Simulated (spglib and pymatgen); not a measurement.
Space group C2/m (No. 12); a = 18.8074 Å, b = 3.7075 Å, c = 9.0207 Å, α = γ = 90.00°, β = 104.09°

```
atom  site  symmetry       x       y       z
----  ----  --------  ------  ------  ------
Rb      2d       2/m  0.0000  0.5000  0.5000
V       2a       2/m  0.0000  0.0000  0.0000
V       4i         m  0.3487  0.0000  0.0097
V       4i         m  0.2877  0.0000  0.6540
Se      4i         m  0.0720  0.5000  0.1711
Se      4i         m  0.0878  0.0000  0.8235
Se      4i         m  0.1636  0.0000  0.4870
Se      4i         m  0.2393  0.0000  0.1548
```

Q: Decompose the zone-centre vibrations into irreducible representations and say which are IR or Raman active.

A: Point group 2/m, 14 atoms in the primitive cell, 42 modes. Γ = 12Ag + 6Bg + 8Au + 16Bu. Acoustic: Au + 2Bu. IR active: 7Au + 14Bu. Raman active: 12Ag + 6Bg. Silent: none. (Labels as in phonopy's character tables, standard setting.)

Structure: Materials Project mp-1103598, relaxed with DFT. Worked out with spglib and pymatgen to 0.01 Å.
